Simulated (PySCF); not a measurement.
CH4O2Si.

```xyz
8

O      1.0108     1.3000     0.2145
C      0.5420     0.1997     0.0733
O      1.3031    -0.9152     0.0656
Si    -1.3309    -0.1970    -0.1591
H      2.2255    -0.6288     0.1905
H     -1.5087    -0.9214    -1.4470
H     -2.0723     1.0894    -0.1671
H     -1.7749    -1.0587     0.9703
```

Geometry optimised at ωB97X-D3(BJ)/def2-SVP. The values are those of a single conformer.

The numbers are results of PBE/pcSseg-1 (PySCF), not measurements. Non-relativistic, no solvent.

Give the absolute GIAO shielding of each atom: isotropic value and principal components (ppm). (Estimate from the structure and the level; the computed values follow.)


| atom | σ(iso) | σ11 | σ22 | σ33 | span |
|---|---|---|---|---|---|
| O1 | -190.6 | -495.0 | -267.9 | 191.3 | 686.3 |
| C2 | 3.7 | -94.2 | 33.9 | 71.5 | 165.7 |
| O3 | 73.3 | -112.2 | 108.0 | 224.1 | 336.3 |
| Si4 | 421.4 | 379.7 | 435.5 | 449.0 | 69.3 |
| H5 | 25.0 | 18.5 | 24.9 | 31.7 | 13.2 |
| H6 | 26.9 | 23.9 | 25.6 | 31.0 | 7.1 |
| H7 | 27.3 | 24.1 | 25.9 | 31.8 | 7.7 |
| H8 | 26.9 | 24.0 | 25.6 | 31.0 | 7.1 |
